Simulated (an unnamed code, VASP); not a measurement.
# Cross-check of TiC between VASP and the unnamed code, part 2 of 2

One calculation is typed for both programs; each brings its own data sets. How far apart do they land? The cell is taken from a series of runs on this material, whose earlier steps may have relaxed, scaled, displaced or heated it; both programs get it as it stands.

VASP 6.6.1 and the unnamed code.

So far: The starting structure; the unnamed code: relaxation of cell and atoms, LDA.

### 3. VASP: relaxation of cell and atoms, LDA

Level of this step: LDA; plane waves and PAW (C, Ti_sv) (VASP).

The same cell, functional (in two slightly different forms), mesh and smearing now go to VASP, with its own data sets.

Lines of VASP's logs that name or quote its potential files are left out.

File INCAR:

```
SYSTEM = TiC
PREC = Accurate
ENCUT = 600
EDIFF = 1E-07
NELM = 120
ISMEAR = 1
SIGMA = 0.2
LREAL = .FALSE.
ALGO = Normal
GGA = CA
NBANDS = 40
LASPH = .TRUE.
LORBIT = 11
LWAVE = .FALSE.
LCHARG = .FALSE.
ISIF = 3
IBRION = 2
NSW = 80
EDIFFG = -0.005
GGA_COMPAT = .FALSE.
NELMIN = 4
KPAR = 2
```

File POSCAR:

```
TiC
1.0
    4.2607650000      0.0000000000      0.0000000000
    0.0000000000      4.2607650000      0.0000000000
    0.0000000000      0.0000000000      4.2607650000
C Ti
4 4
Direct
    0.5000001173      0.5000001173      0.5000001173
    0.0000000000      0.0000000000      0.5000001173
    0.0000000000      0.5000001173      0.0000000000
    0.5000001173      0.0000000000      0.0000000000
    0.0000000000      0.0000000000      0.0000000000
    0.5000001173      0.5000001173      0.0000000000
    0.5000001173      0.0000000000      0.5000001173
    0.0000000000      0.5000001173      0.5000001173
```

File KPOINTS:

```
Automatic mesh
0
Gamma
10 10 10
0 0 0
```

PAW data sets: C and Ti_sv (LDA family, release 64).

Started as:

```console
> mpirun -np 2 vasp_std
```

Numbers of over 12 decimals in the logs are rounded to 6 here.

The program printed:

```text
[banner, memory and clock lines left out]
running    2 mpi-ranks, on    1 nodes
 distrk:  each k-point on    1 cores,    2 groups
 distr:  one band on    1 cores,    1 groups

 POSCAR found type information on POSCAR C Ti
 POSCAR found :  2 types and       8 ions
 LDA part: xc-table for (Slater(with rela. corr.)+CA(PZ))
 , standard interpolation
 POSCAR, INCAR and KPOINTS ok, starting setup
 FFT: planning ... GRIDC
 FFT: planning ... GRID_SOFT
 FFT: planning ... GRID
 WAVECAR not read
 entering main loop
       N       E                     dE             d eps       ncg     rms          rms(c)
DAV:   1     0.888453103700E+03    0.88845E+03   -0.33823E+04  4480   0.217E+03
DAV:   2     0.428500601592E+02   -0.84560E+03   -0.81913E+03  4480   0.633E+02
DAV:   3    -0.923501057208E+02   -0.13520E+03   -0.13017E+03  6960   0.204E+02
DAV:   4    -0.103389129269E+03   -0.11039E+02   -0.10957E+02  6288   0.581E+01
DAV:   5    -0.103894630954E+03   -0.50550E+00   -0.50529E+00  6944   0.118E+01    0.380E+01
DAV:   6    -0.839343592065E+02    0.19960E+02   -0.18157E+02  6016   0.851E+01    0.129E+01
DAV:   7    -0.821807730625E+02    0.17536E+01   -0.26363E+01  6168   0.306E+01    0.885E+00
DAV:   8    -0.821355816437E+02    0.45191E-01   -0.12059E+00  5456   0.719E+00    0.158E+00
DAV:   9    -0.821517879115E+02   -0.16206E-01   -0.13422E-01  6456   0.211E+00    0.930E-01
DAV:  10    -0.821601723958E+02   -0.83845E-02   -0.86668E-02  5680   0.272E+00    0.702E-01
DAV:  11    -0.821564513761E+02    0.37210E-02   -0.33316E-02  5672   0.167E+00    0.879E-02
DAV:  12    -0.821565148163E+02   -0.63440E-04   -0.99495E-04  5976   0.197E-01    0.710E-02
DAV:  13    -0.821564835147E+02    0.31302E-04   -0.16571E-04  6288   0.972E-02    0.184E-02
DAV:  14    -0.821564818185E+02    0.16962E-05   -0.19225E-05  5992   0.314E-02    0.874E-03
DAV:  15    -0.821564818810E+02   -0.62463E-07   -0.26275E-06  5800   0.123E-02    0.626E-03
DAV:  16    -0.821564817758E+02    0.10519E-06   -0.88968E-07  5448   0.636E-03    0.188E-03
DAV:  17    -0.821564817807E+02   -0.48458E-08   -0.40777E-08  3120   0.168E-03
   1 F= -.82156482E+02 E0= -.82156367E+02  d E =-.821565E+02
 curvature:   0.00 expect dE= 0.000E+00 dE for cont linesearch  0.000E+00
 trial: gam= 0.00000 g(F)=  0.531E-41 g(S)=  0.150E-02 ort = 0.000E+00 (trialstep = 0.100E+01)
 search vector abs. value=  0.150E-02
 bond charge predicted
       N       E                     dE             d eps       ncg     rms          rms(c)
DAV:   1    -0.821711367013E+02   -0.14655E-01   -0.42069E-01  5320   0.650E+00    0.118E+00
DAV:   2    -0.821596142644E+02    0.11522E-01   -0.13277E-01  5872   0.279E+00    0.410E-01
DAV:   3    -0.821561432732E+02    0.34710E-02   -0.17028E-02  5664   0.649E-01    0.188E-01
DAV:   4    -0.821558038083E+02    0.33946E-03   -0.50997E-03  5728   0.411E-01    0.916E-02
DAV:   5    -0.821559400148E+02   -0.13621E-03   -0.37439E-04  5672   0.126E-01    0.493E-02
DAV:   6    -0.821561055982E+02   -0.16558E-03   -0.26801E-04  6688   0.522E-02    0.259E-02
DAV:   7    -0.821561432054E+02   -0.37607E-04   -0.53253E-05  6888   0.254E-02    0.179E-02
DAV:   8    -0.821561462908E+02   -0.30854E-05   -0.20717E-06  5272   0.733E-03    0.139E-02
DAV:   9    -0.821561527307E+02   -0.64399E-05   -0.13543E-05  6096   0.205E-02    0.168E-03
DAV:  10    -0.821561528296E+02   -0.98934E-07   -0.13568E-06  5088   0.502E-03    0.866E-04
DAV:  11    -0.821561528600E+02   -0.30374E-07   -0.61923E-08  2672   0.186E-03
   2 F= -.82156153E+02 E0= -.82156051E+02  d E =0.328921E-03
 trial-energy change:    0.000329  1 .order    0.000336   -0.001504    0.002177
 step:   0.4115(harm=  0.4087)  dis= 0.00000  next Energy=   -82.156792 (dE=-0.310E-03)
 bond charge predicted
       N       E                     dE             d eps       ncg     rms          rms(c)
DAV:   1    -0.821618947118E+02   -0.57419E-02   -0.14477E-01  5256   0.380E+00    0.687E-01
DAV:   2    -0.821579484652E+02    0.39462E-02   -0.44214E-02  5848   0.162E+00    0.238E-01
DAV:   3    -0.821567945127E+02    0.11540E-02   -0.54803E-03  5568   0.367E-01    0.111E-01
DAV:   4    -0.821566726778E+02    0.12183E-03   -0.17823E-03  5712   0.244E-01    0.552E-02
DAV:   5    -0.821567191235E+02   -0.46446E-04   -0.13333E-04  5584   0.766E-02    0.286E-02
DAV:   6    -0.821567759709E+02   -0.56847E-04   -0.94240E-05  6472   0.307E-02    0.143E-02
DAV:   7    -0.821567873724E+02   -0.11401E-04   -0.16387E-05  6216   0.145E-02    0.106E-02
DAV:   8    -0.821567880453E+02   -0.67298E-06   -0.59078E-07  4328   0.415E-03    0.915E-03
DAV:   9    -0.821567905895E+02   -0.25441E-05   -0.45398E-06  5384   0.118E-02    0.728E-04
DAV:  10    -0.821567906573E+02   -0.67840E-07   -0.66051E-07  3872   0.367E-03
   3 F= -.82156791E+02 E0= -.82156681E+02  d E =-.308877E-03
 curvature:  -0.20 expect dE=-0.212E-07 dE for cont linesearch -0.212E-07
 trial: gam= 0.00000 g(F)=  0.266E-41 g(S)=  0.104E-06 ort =-0.125E-04 (trialstep = 0.882E+00)
 search vector abs. value=  0.104E-06
 reached required accuracy - stopping structural energy minimisation
```

From OUTCAR (step 3):

```text
ion  position               nearest neighbor table
   1  0.500  0.500  0.500-   6 2.13   7 2.13   8 2.13   6 2.13   7 2.13   8 2.13
   2  0.000  0.000  0.500-   5 2.13   7 2.13   8 2.13   8 2.13   7 2.13   5 2.13
   3  0.000  0.500  0.000-   5 2.13   6 2.13   8 2.13   8 2.13   6 2.13   5 2.13
   4  0.500  0.000  0.000-   5 2.13   6 2.13   7 2.13   7 2.13   6 2.13   5 2.13
   5  0.000  0.000  0.000-   2 2.13   3 2.13   4 2.13   4 2.13   3 2.13   2 2.13
   6  0.500  0.500  0.000-   1 2.13   3 2.13   4 2.13   1 2.13   4 2.13   3 2.13
   7  0.500  0.000  0.500-   1 2.13   2 2.13   4 2.13   1 2.13   4 2.13   2 2.13
   8  0.000  0.500  0.500-   1 2.13   2 2.13   3 2.13   1 2.13   3 2.13   2 2.13

  LATTYP: Found a simple cubic cell.
 ALAT       =     4.2607650000

 Subroutine GETGRP returns: Found 48 space group operations
 (whereof 48 operations were pure point group operations)

The static configuration has the point symmetry O_h .

 Found     56 irreducible k-points:

   k-points           NKPTS =     56   k-points in BZ     NKDIM =     56   number of bands    NBANDS=     40

   dimension x,y,z NGX =    36 NGY =   36 NGZ =   36
   dimension x,y,z NGXF=    72 NGYF=   72 NGZF=   72

   ENCUT  =  600.0 eV  44.10 Ry    6.64 a.u.   8.51  8.51  8.51*2*pi/ulx,y,z

   NELECT =      64.0000    total number of electrons

 k-points in reciprocal lattice and weights: Automatic mesh
   0.00000000  0.00000000  0.00000000       0.001
   0.10000000  0.00000000  0.00000000       0.006
   0.20000000  0.00000000  0.00000000       0.006
   0.30000000  0.00000000  0.00000000       0.006
   0.40000000  0.00000000  0.00000000       0.006
   0.50000000  0.00000000  0.00000000       0.003
   0.10000000  0.10000000  0.00000000       0.012
   0.20000000  0.10000000  0.00000000       0.024
   0.30000000  0.10000000  0.00000000       0.024
[...]
0.50000000  0.50000000  0.40000000       0.006
   0.50000000  0.50000000  0.50000000       0.001

 average (electrostatic) potential at core
       1 -48.1771       2 -48.1771       3 -48.1771       4 -48.1771       5 -70.4825
       6 -70.4825       7 -70.4825       8 -70.4825

 E-fermi :   9.8484

 k-point     1 :       0.0000    0.0000    0.0000
  band No.  band energies     occupation
    ...
     28       9.8358      1.10634
     29       9.8358      1.10634
     30       9.8358      1.10634
     31       9.8358      1.10634
     32       9.8358      1.10634
     33      10.4475     -0.00019
     34      10.4475     -0.00019
     35      10.4475     -0.00019
     36      11.5499     -0.00000
     37      11.5499     -0.00000
    ...

 k-point     2 :       0.1000    0.0000    0.0000
  band No.  band energies     occupation
    ...
     26       8.0311      2.00000
     27       9.4247      2.01069
     28       9.4247      2.01069
     29       9.7846      1.51036
     30       9.7846      1.51036
     31      10.1088     -0.06927
     32      10.1088     -0.06927
     33      10.2457     -0.01669
     34      10.2457     -0.01669
     35      10.2817     -0.00901
    ...

 k-point     3 :       0.2000    0.0000    0.0000
  band No.  band energies     occupation
    ...
     29       9.0317      2.00000
     30       9.6584      2.03826
     31       9.6584      2.03826
     32       9.9096      0.50774
     33       9.9096      0.50773
     34      10.1500     -0.05458
     35      10.7194     -0.00000
     36      10.7194     -0.00000
     37      11.7102     -0.00000
     38      12.3601     -0.00000
    ...

  Total       -0.0023974     -0.0023974     -0.0023974      0.0000000      0.0000000     -0.0000000
  in kB       -0.0495520     -0.0495520     -0.0495520      0.0000000      0.0000000     -0.0000000
  external PRESSURE =      -0.0495520 kB  Pullay stress =       0.0000000 kB

  energy-cutoff  :      600.00
  volume of cell :       77.52
      direct lattice vectors                 reciprocal lattice vectors
     4.263814130  0.000000000  0.000000000     0.234531799 -0.000000000 -0.000000000
     0.000000000  4.263814130  0.000000000    -0.000000000  0.234531799 -0.000000000
     0.000000000  0.000000000  4.263814130    -0.000000000 -0.000000000  0.234531799

 POSITION                                       TOTAL-FORCE (eV/Angst)
 -----------------------------------------------------------------------------------
      2.13191      2.13191      2.13191         0.000000     -0.000000      0.000000
      0.00000      0.00000      2.13191         0.000000     -0.000000      0.000000
      0.00000      2.13191      0.00000         0.000000     -0.000000      0.000000
      2.13191      0.00000      0.00000         0.000000     -0.000000      0.000000
      0.00000      0.00000      0.00000        -0.000000      0.000000      0.000000
      2.13191      2.13191      0.00000        -0.000000      0.000000     -0.000000
      2.13191      0.00000      2.13191        -0.000000      0.000000      0.000000
      0.00000      2.13191      2.13191         0.000000      0.000000     -0.000000
 -----------------------------------------------------------------------------------
    total drift:                               -0.001978     -0.001978     -0.001978

  FREE ENERGIE OF THE ION-ELECTRON SYSTEM (eV)
  ---------------------------------------------------
  free  energy   TOTEN  =       -82.1567906573 eV

  energy  without entropy=      -82.1564627002  energy(sigma->0) =      -82.15668134

 reached required accuracy - stopping structural energy minimisation

 total charge
# of ion       s       p       d       tot
------------------------------------------
    1        0.891   1.528   0.000   2.419
    2        0.891   1.528   0.000   2.419
    3        0.891   1.528   0.000   2.419
    4        0.891   1.528   0.000   2.419
    5        2.211   6.275   2.041  10.528
    6        2.211   6.275   2.041  10.528
    7        2.211   6.275   2.041  10.528
    8        2.211   6.275   2.041  10.528
--------------------------------------------------
tot         12.409  31.212   8.166  51.786

[... 3 further parts left out ...]
```

CONTCAR:

```
TiC
   1.00000000000000
     4.2638141298811369    0.0000000000000000    0.0000000000000000
     0.0000000000000000    4.2638141298811369    0.0000000000000000
     0.0000000000000000    0.0000000000000000    4.2638141298811369
  C               Ti
     4     4
Direct
     0.5000001172999973    0.5000001172999973    0.5000001172999973
     0.0000000000000000    0.0000000000000000    0.5000001172999973
     0.0000000000000000    0.5000001172999973    0.0000000000000000
     0.5000001172999973    0.0000000000000000    0.0000000000000000
     0.0000000000000000    0.0000000000000000    0.0000000000000000
     0.5000001172999973    0.5000001172999973    0.0000000000000000
     0.5000001172999973    0.0000000000000000    0.5000001172999973
     0.0000000000000000    0.5000001172999973    0.5000001172999973
```

### 4. Comparison

Known differences besides the potentials themselves: the two LDA forms differ slightly; the cutoff is 420 eV in the unnamed code and 600 eV in VASP; VASP's log shows a relativistic correction to its local exchange, the unnamed code's none; the unnamed code adds a Pulay correction to the stress that steers its cell, VASP none. Total energies have different zeros and are not compared.

The two programs side by side:

```
                                         quantity  unnamed  VASP  difference
                                      volume (Å³)   77.35  77.52     -0.21 %
edge a after relaxation, in the typed setting (Å)   4.261  4.264     -0.07 %
```

### 5. Outcome

* difference in volume (relaxation of cell and atoms, LDA): -0.21 %

**Reading.** The difference in volume is -0.21 % (relaxation of cell and atoms, LDA), within the 1.2 % picked in this series as the mark of a large difference, as far as the stopping tolerances let one tell. 1 further pair of this series is not shown here. Such differences can come from data sets, numerical settings and the points named under the comparisons, not from the functional's error against experiment.

[Lines on the potential files, build, host, timing and source positions are cut from VASP's logs without a mark.]

[Logs are printed without paths, hosts, clocks, repeated set-up lines and the standing remarks that a program may print on its own settings, such as how far it seeks lower states.]

[Hosts, paths, dates, database ids (printed as entryN), source tags and the programs' standing remarks are cut or masked in the printed files.]

[VASP runs that did not converge can be left out without a line of their own.]
